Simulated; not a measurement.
# Mg on Pt(100): change of the work function

Aim: the work function of Pt(100) at several coverages of Mg (hollow site), and the dipole that each adsorbate carries.

Method: plane-wave DFT, PBE, built-in PAW.

Report form: the programs' logs are mostly left out.

## 1. Set-up

The cell holds 4 atoms: 4 Pt. Its edges and angles: a = 2.772 Å, b = 2.772 Å, c = 23.880 Å, α = 90.0°, β = 90.0°, γ = 90.0°. Vacuum lies along c.

## 2. The clean slab

The bare slab comes first, as the zero from which every change is counted. The two lowest layers are held at bulk places and the upper ones relax. The dipole correction removes the false field that a one-sided slab makes across the periodic vacuum, so each face gets a flat vacuum level of its own.

File input.yaml:

```yaml
crystal:
  lattice:
    - [2.7718585823, 0.0, 0.0]
    - [0.0, 2.7718585823, 0.0]
    - [0.0, 0.0, 23.88]
  atoms:
    - { symbol: Pt, position: [0.5, 0.5, 0.3768844221] }
    - { symbol: Pt, position: [0.0, 0.0, 0.458961474] }
    - { symbol: Pt, position: [0.5, 0.5, 0.541038526] }
    - { symbol: Pt, position: [0.0, 0.0, 0.6231155779] }
kpoints:
  mp_grid: { grid: [12, 12, 1] }
hamiltonian:
  xc: pbe
scf:
  occupations: { method: fermi_dirac, width: 0.1 }
  convergence: { dr2_threshold: 1.0e-08 }
efield:
  axis: 3
  dipole_correction: true
  ramp_position: 0.97
  ramp_width: 0.06
relax:
  f_tol: 0.02
  max_steps: 60
  constraints: [{ sites: [0, 1] }]
output:
  write_potential: true
  write_density: true
  volumetric_format: npy
```

The run is started by

```bash
dft run input.yaml --threads 4 --pin off --max-ram 16384MiB --backend cpu --events-out ev --progress --plain --runs-dir out
```

Wall time 24 s (4 threads of Arm Neoverse V1, shared host); peak memory 0.5 GiB.

The steps of the relaxation:

| step | energy less that of the first step (eV) | largest force component (eV/Å) |
| --- | --- | --- |
| 1 | 0.0000 | 0.2113 |
| 2 | 0.0000 | 0.1645 |
| 3 | -0.0077 | 0.0265 |
| 4 | -0.0078 | 0.0008 |

Forces are held to the 8 operations that the run works with; a distortion that breaks them can't arise in this run.

The atoms that moved most (Å):

| atom | dx | dy | dz | length |
| --- | --- | --- | --- | --- |
| Pt4 | 0.000 | 0.000 | 0.058 | 0.058 |
| Pt3 | 0.000 | 0.000 | 0.045 | 0.045 |

The relaxed structure:

```cif
data_structure
_symmetry_space_group_name_H-M 'P 1'
_symmetry_Int_Tables_number 1
_cell_length_a 2.7719
_cell_length_b 2.7719
_cell_length_c 23.8800
_cell_angle_alpha 90.000
_cell_angle_beta 90.000
_cell_angle_gamma 90.000
_cell_volume 183.47
loop_
_atom_site_label
_atom_site_type_symbol
_atom_site_fract_x
_atom_site_fract_y
_atom_site_fract_z
_atom_site_occupancy
Pt1 Pt 0.50000 0.50000 0.37688 1
Pt2 Pt 0.00000 0.00000 0.45896 1
Pt3 Pt 0.50000 0.50000 0.54293 1
Pt4 Pt 0.00000 0.00000 0.62557 1
```

Numbers from this step:

```yaml
energy_at_zero_smearing: -50090.3311 eV
work_function_upper_face: 5.655 eV
dipole_along_the_normal: -1.31e-4 e·Å
```

Running mean over 1.96 Å of the planar mean; the ramp of the sawtooth is left out. The electron's electrostatic potential energy less the Fermi level by z:

z (Å), electron's electrostatic potential energy less the Fermi level (eV) and a bar from the least value:
```
      3.0        5.7 ##############################
      3.5        5.7 ##############################
      4.0        5.7 ##############################
      4.5        5.7 ##############################
      5.0        5.6 ##############################
      5.5        5.6 ##############################
      6.0        5.6 ##############################
      6.5        5.5 ##############################
      7.0        5.0 #############################
      7.5        2.6 #########################
      8.0       -3.0 ###############
      8.5       -8.8 ######
      9.0      -11.3 #
      9.5      -11.8 #
     10.0      -12.0 
     10.5      -12.1 
     11.0      -12.1 
     11.5      -11.9 
     12.0      -11.7 #
     12.5      -11.9 
     13.0      -12.1 
     13.5      -12.0 
     14.0      -11.8 #
     14.5      -11.7 #
     15.0      -11.1 ##
     15.5       -8.2 #######
     16.0       -2.2 #################
     16.5        3.1 ##########################
     17.0        5.1 #############################
     17.5        5.5 ##############################
     18.0        5.6 ##############################
     18.5        5.6 ##############################
     19.0        5.7 ##############################
     19.5        5.7 ##############################
     20.0        5.7 ##############################
     20.5        5.7 ##############################
```

The relaxation took 4 steps and lowered the energy by 0.0078 eV; the largest force on the free atoms ends at 8.2e-4 eV/Å.

The work function of the upper face is 5.66 eV.

## 3. The covered slab, k-mesh 4×4×1, coverage 0.111 ML

System of this step: Mg/Pt(100). The cell holds 37 atoms: 36 Pt and 1 Mg. Its edges and angles: a = 8.316 Å, b = 8.316 Å, c = 26.012 Å, α = 90.0°, β = 90.0°, γ = 90.0°. Vacuum lies along c.

The clean slab as it ended is repeated in the plane and the adsorbate is set on one face; the cell's size fixes the coverage, and the k-mesh shrinks with it to keep the sampling density about even. Adsorbate and upper layers relax, since the dipole depends on the height.

File input.yaml:

```yaml
crystal:
  lattice:
    - [8.3155757469, 0.0, 0.0]
    - [0.0, 8.3155757469, 0.0]
    - [0.0, 0.0, 26.0117955033]
  atoms:
    - { symbol: Pt, position: [0.1666666667, 0.1666666667, 0.3459968766] }
    - { symbol: Pt, position: [0.0, 0.0, 0.4213473075] }
    - { symbol: Pt, position: [0.1666666667, 0.1666666667, 0.4984299625] }
    - { symbol: Pt, position: [0.0, 0.0, 0.5742969139] }
    - { symbol: Pt, position: [0.1666666667, 0.5, 0.3459968766] }
    - { symbol: Pt, position: [0.0, 0.3333333333, 0.4213473075] }
    - { symbol: Pt, position: [0.1666666667, 0.5, 0.4984299625] }
    - { symbol: Pt, position: [0.0, 0.3333333333, 0.5742969139] }
[... 25 atom lines left out ...]
    - { symbol: Pt, position: [0.6666666667, 0.6666666667, 0.4213473075] }
    - { symbol: Pt, position: [0.8333333333, 0.8333333333, 0.4984299625] }
    - { symbol: Pt, position: [0.6666666667, 0.6666666667, 0.5742969139] }
    - { symbol: Mg, position: [0.1666666667, 0.1666666667, 0.6540031234] }
kpoints:
  mp_grid: { grid: [4, 4, 1] }
hamiltonian:
  xc: pbe
scf:
  occupations: { method: fermi_dirac, width: 0.1 }
  convergence: { dr2_threshold: 1.0e-08 }
efield:
  axis: 3
  dipole_correction: true
  ramp_position: 0.97
  ramp_width: 0.06
relax:
  f_tol: 0.02
  max_steps: 60
  constraints:
    - { sites: [0, 1, 4, 5, 8, 9, 12, 13, 16, 17, 20, 21, 24, 25, 28, 29, 32, 33] }
output:
  write_potential: true
  write_density: true
  volumetric_format: npy
```

The job ended after 16 min (4 threads; peak memory 12 GiB; 64 min of CPU time).

The steps of the relaxation:

| step | energy less that of the first step (eV) | largest force component (eV/Å) |
| --- | --- | --- |
| 1 | 0.0000 | 1.6202 |
| 2 | -0.3010 | 0.6538 |
| 3 | -0.3372 | 0.3787 |
| 4 | -0.3492 | 0.0339 |
| 5 | -0.3498 | 0.0008 |

Forces are held to the 8 operations that the run works with; a distortion that breaks them can't arise in this run.

The atoms that moved most (Å):

| atom | dx | dy | dz | length |
| --- | --- | --- | --- | --- |
| Mg37 | 0.000 | 0.000 | -0.325 | 0.325 |
| Pt4 | -0.033 | -0.033 | 0.053 | 0.070 |
| Pt16 | 0.033 | -0.033 | 0.053 | 0.070 |
| Pt8 | -0.033 | 0.033 | 0.053 | 0.070 |
| Pt20 | 0.033 | 0.033 | 0.053 | 0.070 |
| Pt3 | 0.000 | 0.000 | 0.038 | 0.038 |
| Pt27 | 0.007 | 0.000 | 0.010 | 0.012 |
| Pt11 | 0.000 | 0.007 | 0.010 | 0.012 |

The relaxed structure:

```xyz
37
Lattice="8.3156 0.0000 0.0000 0.0000 8.3156 0.0000 0.0000 0.0000 26.0118" Properties=species:S:1:pos:R:3
Pt    1.3859    1.3859    9.0000
Pt    0.0000    0.0000   10.9600
Pt    1.3859    1.3859   13.0033
Pt   -0.0327   -0.0327   14.9916
Pt    1.3859    4.1578    9.0000
Pt    0.0000    2.7719   10.9600
Pt    1.3859    4.1512   12.9752
Pt   -0.0327    2.8046   14.9916
Pt    1.3859    6.9296    9.0000
Pt    0.0000    5.5437   10.9600
Pt    1.3859    6.9362   12.9752
Pt   -0.0047    5.5437   14.9418
Pt    4.1578    1.3859    9.0000
Pt    2.7719    0.0000   10.9600
Pt    4.1512    1.3859   12.9752
Pt    2.8046   -0.0327   14.9916
Pt    4.1578    4.1578    9.0000
Pt    2.7719    2.7719   10.9600
Pt    4.1576    4.1576   12.9586
Pt    2.8046    2.8046   14.9916
Pt    4.1578    6.9296    9.0000
Pt    2.7719    5.5437   10.9600
Pt    4.1576    6.9298   12.9586
Pt    2.7765    5.5437   14.9418
Pt    6.9296    1.3859    9.0000
Pt    5.5437    0.0000   10.9600
Pt    6.9362    1.3859   12.9752
Pt    5.5437   -0.0047   14.9418
Pt    6.9296    4.1578    9.0000
Pt    5.5437    2.7719   10.9600
Pt    6.9298    4.1576   12.9586
Pt    5.5437    2.7765   14.9418
Pt    6.9296    6.9296    9.0000
Pt    5.5437    5.5437   10.9600
Pt    6.9298    6.9298   12.9586
Pt    5.5437    5.5437   14.9374
Mg    1.3859    1.3859   16.6864
```

This step gave:

```
energy at zero smearing        : -452738.7401 eV
work function, upper face      : 4.327 eV
work function, lower face      : 5.665 eV
dipole along the normal        : 0.5114 e·Å
step between the vacuum levels : -1.338 eV
```

Running mean over 1.96 Å of the planar mean; the ramp of the sawtooth is left out. Table of electron's electrostatic potential energy less the Fermi level by z:

| z (Å) | electron's electrostatic potential energy less the Fermi level (eV) |
| --- | --- |
| 3.5 | 5.67 |
| 4.0 | 5.66 |
| 4.5 | 5.66 |
| 5.0 | 5.66 |
| 5.5 | 5.65 |
| 6.0 | 5.62 |
| 6.5 | 5.50 |
| 7.0 | 4.96 |
| 7.5 | 2.61 |
| 8.0 | -3.02 |
| 8.5 | -8.77 |
| 9.0 | -11.3 |
| 9.5 | -11.8 |
| 10.0 | -12.0 |
| 10.5 | -12.1 |
| 11.0 | -12.1 |
| 11.5 | -11.8 |
| 12.0 | -11.6 |
| 12.5 | -11.8 |
| 13.0 | -12.1 |
| 13.5 | -11.8 |
| 14.0 | -11.6 |
| 14.5 | -11.6 |
| 15.0 | -11.2 |
| 15.5 | -8.83 |
| 16.0 | -3.51 |
| 16.5 | 1.46 |
| 17.0 | 3.31 |
| 17.5 | 3.77 |
| 18.0 | 4.12 |
| 18.5 | 4.26 |
| 19.0 | 4.31 |
| 19.5 | 4.32 |
| 20.0 | 4.33 |
| 20.5 | 4.33 |
| 21.0 | 4.33 |
| 21.5 | 4.33 |
| 22.0 | 4.33 |
| 22.5 | 4.33 |

The relaxation took 5 steps and lowered the energy by 0.35 eV; the largest force on the free atoms ends at 8.2e-4 eV/Å.

The covered face has 4.33 eV, -1.33 eV against the clean one; the bare back face has moved by +0.01 eV, a measure of how thin the slab is.

## 4. Adsorbate added, k-mesh 6×6×1, coverage 0.25 ML

System of this step: Mg/Pt(100). The cell holds 17 atoms: 16 Pt and 1 Mg. Its edges and angles: a = 5.544 Å, b = 5.544 Å, c = 26.012 Å, α = 90.0°, β = 90.0°, γ = 90.0°. Vacuum lies along c.

Another coverage, to see how the dipoles act on each other as their distance changes.

File input.yaml:

```yaml
crystal:
  lattice:
    - [5.5437171646, 0.0, 0.0]
    - [0.0, 5.5437171646, 0.0]
    - [0.0, 0.0, 26.0117955033]
  atoms:
    - { symbol: Pt, position: [0.25, 0.25, 0.3459968766] }
    - { symbol: Pt, position: [0.0, 0.0, 0.4213473075] }
    - { symbol: Pt, position: [0.25, 0.25, 0.4984299625] }
    - { symbol: Pt, position: [0.0, 0.0, 0.5742969139] }
    - { symbol: Pt, position: [0.25, 0.75, 0.3459968766] }
    - { symbol: Pt, position: [0.0, 0.5, 0.4213473075] }
    - { symbol: Pt, position: [0.25, 0.75, 0.4984299625] }
    - { symbol: Pt, position: [0.0, 0.5, 0.5742969139] }
    - { symbol: Pt, position: [0.75, 0.25, 0.3459968766] }
    - { symbol: Pt, position: [0.5, 0.0, 0.4213473075] }
    - { symbol: Pt, position: [0.75, 0.25, 0.4984299625] }
    - { symbol: Pt, position: [0.5, 0.0, 0.5742969139] }
    - { symbol: Pt, position: [0.75, 0.75, 0.3459968766] }
    - { symbol: Pt, position: [0.5, 0.5, 0.4213473075] }
    - { symbol: Pt, position: [0.75, 0.75, 0.4984299625] }
    - { symbol: Pt, position: [0.5, 0.5, 0.5742969139] }
    - { symbol: Mg, position: [0.25, 0.25, 0.6540031234] }
kpoints:
  mp_grid: { grid: [6, 6, 1] }
hamiltonian:
  xc: pbe
scf:
  occupations: { method: fermi_dirac, width: 0.1 }
  convergence: { dr2_threshold: 1.0e-08 }
efield:
  axis: 3
  dipole_correction: true
  ramp_position: 0.97
  ramp_width: 0.06
relax:
  f_tol: 0.02
  max_steps: 60
  constraints: [{ sites: [0, 1, 4, 5, 8, 9, 12, 13] }]
output:
  dos: { projected: true, e_range: [-8, 4] }
  write_potential: true
  write_density: true
  volumetric_format: npy
  elf: true
```

Wall time 4.1 min (4 threads); peak memory 3.5 GiB; 16 min of CPU time.

Relaxation path:

| step | energy less that of the first step (eV) | largest force component (eV/Å) |
| --- | --- | --- |
| 1 | 0.0000 | 1.6362 |
| 2 | -0.3227 | 0.6886 |
| 3 | -0.3623 | 0.3909 |
| 4 | -0.3746 | 0.0364 |
| 5 | -0.3747 | 0.0029 |

Forces are held to the 8 operations that the run works with; a distortion that breaks them can't arise in this run.

The atoms that moved most (Å):

| atom | dx | dy | dz | length |
| --- | --- | --- | --- | --- |
| Mg17 | 0.000 | 0.000 | -0.336 | 0.336 |
| Pt4 | -0.027 | -0.027 | 0.052 | 0.065 |
| Pt12 | 0.027 | -0.027 | 0.052 | 0.065 |
| Pt8 | -0.027 | 0.027 | 0.052 | 0.065 |
| Pt16 | 0.027 | 0.027 | 0.052 | 0.065 |
| Pt3 | 0.000 | 0.000 | 0.028 | 0.028 |
| Pt7 | 0.000 | 0.000 | 0.016 | 0.016 |
| Pt11 | 0.000 | 0.000 | 0.016 | 0.016 |

The relaxed structure:

```xyz
17
Lattice="5.5437 0.0000 0.0000 0.0000 5.5437 0.0000 0.0000 0.0000 26.0118" Properties=species:S:1:pos:R:3
Pt    1.3859    1.3859    9.0000
Pt    0.0000    0.0000   10.9600
Pt    1.3859    1.3859   12.9930
Pt   -0.0273   -0.0273   14.9910
Pt    1.3859    4.1578    9.0000
Pt    0.0000    2.7719   10.9600
Pt    1.3859    4.1578   12.9807
Pt   -0.0273    2.7991   14.9910
Pt    4.1578    1.3859    9.0000
Pt    2.7719    0.0000   10.9600
Pt    4.1578    1.3859   12.9807
Pt    2.7991   -0.0273   14.9910
Pt    4.1578    4.1578    9.0000
Pt    2.7719    2.7719   10.9600
Pt    4.1578    4.1578   12.9507
Pt    2.7991    2.7991   14.9910
Mg    1.3859    1.3859   16.6758
```

This step gave:

```yaml
energy_at_zero_smearing: -202286.9675 eV
work_function_upper_face: 3.239 eV
work_function_lower_face: 5.659 eV
dipole_along_the_normal: 0.4110 e·Å
step_between_the_vacuum_levels: -2.420 eV
```

The density of states has structure finer than the step of the table below, so its rows give means over 0.25 eV, whole bins alone (the curve runs from -8 to 1.98 eV). Peaks (eV: height): -4.900: 48.1, -4.600: 54.0, -3.190: 41.4, -2.980: 58.5, -2.080: 62.3, -0.270: 42.1, 0.030: 42.6.

Table of density of states by energy, zero at the Fermi level; means over each step:

| energy (eV) | density of states (states/eV a cell) |
| --- | --- |
| -7.75 | 1.51 |
| -7.50 | 2.78 |
| -7.25 | 3.25 |
| -7.00 | 4.09 |
| -6.75 | 6.49 |
| -6.50 | 10.2 |
| -6.25 | 10.9 |
| -6.00 | 19.2 |
| -5.75 | 21.6 |
| -5.50 | 23.0 |
| -5.25 | 19.6 |
| -5.00 | 18.0 |
| -4.75 | 14.8 |
| -4.50 | 21.4 |
| -4.25 | 23.9 |
| -4.00 | 25.4 |
| -3.75 | 23.1 |
| -3.50 | 23.1 |
| -3.25 | 34.0 |
| -3.00 | 31.0 |
| -2.75 | 21.7 |
| -2.50 | 19.1 |
| -2.25 | 30.9 |
| -2.00 | 29.6 |
| -1.75 | 22.8 |
| -1.50 | 27.5 |
| -1.25 | 29.6 |
| -1.00 | 26.2 |
| -0.75 | 30.4 |
| -0.50 | 27.7 |
| -0.25 | 24.5 |
| 0.00 | 29.9 |
| 0.25 | 16.9 |
| 0.50 | 9.13 |
| 0.75 | 7.95 |
| 1.00 | 5.80 |
| 1.25 | 5.70 |
| 1.50 | 5.32 |
| 1.75 | 6.16 |

Projected DOS per atom over height of the atomic layer and energy from the Fermi level. Layers: Pt4 Pt4 Pt4 Pt4 Mg from below.

Ten even steps from '0' (0.01 states/eV) to '9' (2.38 states/eV), each cell a mean:
```
01111
10011
11111
32321
77750
86570
95580
84690
75570
94590
64481
79870
55660
56660
45440
35430
47730
27620
13310
02100
01000
00000
```
Columns: height of the atomic layer (Å) from 9 to 16.7 (not evenly spaced); rows upwards: energy from the Fermi level (eV) from -7.96 to 1.95.

Electrostatic potential energy in the ca plane at fractional y = 0.250, with atoms of Pt and Mg within 0.2 Å of it. With pseudopotentials it is smooth inside the atoms' cores, unlike the true potential.

Ten even steps from '0' (-72 eV) to '9' (9 eV), each cell a mean:
```
99888999999998889999999999999999999999999999
98544799999985457999999999999999999999999999
96200489999851014899999999999999999999999999
85000389999840003899999999999999999999999999
96201489999961015899999999999999999999999999
98645799999985457999999999999999999999999999
99888999999998889999999999999999999999999999
99999999999999999999999999999999999999999999
99767899999997678999999888899999999999999999
97312589999973126899998645789999999999999999
95100389999850003899997301689999999999999999
95100389999850003899997301689999999999999999
97312689999973126899998645789999999999999999
99767899999997678999999888899999999999999999
99999999999999999999999999999999999999999999
```
Columns run along c (16.0 Å, from fractional 0.30 to 0.92 of the cell; values clipped at the 3rd and 97th percentile), rows up along a (5.5 Å). Atoms in or near the plane, at fractional coordinates: Pt at (0.35, 0.25), Pt at (0.50, 0.25), Pt at (0.35, 0.75), Pt at (0.50, 0.75), Mg at (0.64, 0.25).

ELF in the ca plane at fractional y = 0.250, with atoms of Pt and Mg within 0.2 Å of it. It is the smooth field of the valence electrons, not physical close to the nuclei.

Ten even steps from '0' (0.00) to '9' (0.67), each cell a mean:
```
34443333333333433333444555443210000000000000
34676433333346764333333332211000000000000000
46999743222369997432222111000000000000000000
47999853112479998432111110000000000000000000
46899743222369997432222111000000000000000000
34676433333346764333333332211000000000000000
34443333333333433333444555443210000000000000
34443333443333433333455544455421000000000000
34454333333334543333454210135642100000000000
45788643222357985332331254114763200000000000
47999853212379998422221545403764210000000000
47999853212379998422221545403764210000000000
45788643223357885332331244114753100000000000
34454333333334543333454211135642100000000000
34443333443333433333455544455421000000000000
```
Columns run along c (16.0 Å, from fractional 0.30 to 0.92 of the cell), rows up along a (5.5 Å). Atoms in or near the plane, at fractional coordinates: Pt at (0.35, 0.25), Pt at (0.50, 0.25), Pt at (0.35, 0.75), Pt at (0.50, 0.75), Mg at (0.64, 0.25).

Valence density in the ca plane at fractional y = 0.250, with atoms of Pt and Mg within 0.2 Å of it. It is the smooth field of the valence electrons, not physical close to the nuclei.

Ten steps, logarithmic in the rise over the least value, from '0' (0 e/Å³) to '9' (21 e/Å³), each cell a mean:
```
01222211221112322111111000000000000000000000
12455321111135653211110000000000000000000000
14787531111247875211100000000000000000000000
25788631111258886311000000000000000000000000
14787531111247875211100000000000000000000000
12455321111135553211110000000000000000000000
01222211221112222111111000000000000000000000
01222111221112221111211100000000000000000000
12343211111123432111111111000000000000000000
13676521111246764211111465100000000000000000
25788631111257886311112798400000000000000000
25788631111257886311112798400000000000000000
13676421111236764211111365100000000000000000
12343211111123432111111110000000000000000000
01222111221112221111211100000000000000000000
```
Columns run along c (16.0 Å, from fractional 0.30 to 0.92 of the cell), rows up along a (5.5 Å). Atoms in or near the plane, at fractional coordinates: Pt at (0.35, 0.25), Pt at (0.50, 0.25), Pt at (0.35, 0.75), Pt at (0.50, 0.75), Mg at (0.64, 0.25).

The relaxation took 5 steps and lowered the energy by 0.37 eV; the largest force on the free atoms ends at 0.0029 eV/Å.

By hand: a sheet of dipoles makes a step −p/(ε₀A) in the electron's potential. With e/ε₀ = 180.95 V·Å, p = 0.4110 e·Å and A = 30.73 Å², that is −180.95 × (0.4110) / 30.73 = -2.420 eV, and the two vacuum levels of the run differ by -2.420 eV.

The covered face has 3.24 eV, -2.42 eV against the clean one; the bare back face has moved by +0.01 eV, a measure of how thin the slab is.

(Continued in part 2 of 2.)

[Logs are printed without paths, hosts, clocks, repeated set-up lines and the standing remarks that a program may print on its own settings, such as how far it seeks lower states.]

[Hosts, paths, dates, database ids (printed as entryN), source tags and the programs' standing remarks are cut or masked in the printed files.]

[Maps of the electrostatic potential energy from the program leave out the sawtooth potential of an applied field or a dipole correction, so their vacuum need not be flat; planar profiles and work functions include it.]

[The density of states shown here was stored with 400 of the rows of the run's finer table, so its peaks can read low, often by over a quarter, or be missed, and its means over a window can be off by a tenth or more.]
